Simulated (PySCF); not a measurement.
Gas-phase reaction: 2 AlH3.NH3 + AlH + 5 CH2 + HCN → 3 Al(CH3)2NH2

Method: PySCF energies plus ideal-gas RRHO corrections (1 bar). † marks an energy on the PBE0/def2-TZVP geometry and frequencies; other levels use their own. CCSD(T) freezes the core. 6-31G* has spherical d functions here. Open shells (unrestricted): CH2 (multiplicity 3); the rest are closed-shell singlets. B3LYP is the form with VWN-RPA correlation. Adducts (AlH3.NH3) have no counterpoise correction, and HF, PBE, BLYP, B3LYP and PBE0 lack dispersion. Methyl groups turn as free rotors in Al(CH3)2NH2. AlH3.NH3, Al(CH3)2NH2: computed as isolated molecules; such fragments, hydroxides, amides, oligomers or adducts are transient or little studied in the gas. CCSD(T) isn't extrapolated to the basis-set limit. The harmonic model lacks anharmonicity and excited electronic states, which grow with temperature; levels with a mode under 35 cm⁻¹ are left out.

```json
[
 {"level": "B3LYP/6-31G*", "ΔE electronic, kJ": "-2703", "ΔH°(298 K), kJ": "-2565", "ΔS°(298 K), J/K": "-875", "ΔG°(600 K), kJ": "-2035"},
 {"level": "BLYP/def2-TZVP†", "ΔE electronic, kJ": "-2694", "ΔH°(298 K), kJ": "-2558", "ΔS°(298 K), J/K": "-872", "ΔG°(600 K), kJ": "-2031"},
 {"level": "CCSD(T)/def2-SVP†", "ΔE electronic, kJ": "-2586", "ΔH°(298 K), kJ": "-2450", "ΔS°(298 K), J/K": "-872", "ΔG°(600 K), kJ": "-1922"},
 {"level": "HF/def2-TZVP†", "ΔE electronic, kJ": "-1997", "ΔH°(298 K), kJ": "-1861", "ΔS°(298 K), J/K": "-872", "ΔG°(600 K), kJ": "-1333"},
 {"level": "r2SCAN/def2-TZVP†", "ΔE electronic, kJ": "-2744", "ΔH°(298 K), kJ": "-2608", "ΔS°(298 K), J/K": "-872", "ΔG°(600 K), kJ": "-2080"},
 {"level": "LDA/def2-TZVP†", "ΔE electronic, kJ": "-3224", "ΔH°(298 K), kJ": "-3088", "ΔS°(298 K), J/K": "-872", "ΔG°(600 K), kJ": "-2560"},
 {"level": "ωB97X-V/def2-TZVP†", "ΔE electronic, kJ": "-2863", "ΔH°(298 K), kJ": "-2727", "ΔS°(298 K), J/K": "-872", "ΔG°(600 K), kJ": "-2200"}
]
```
ΔH° is lowest at LDA/def2-TZVP† and highest at HF/def2-TZVP†. No reference value is set beside these.
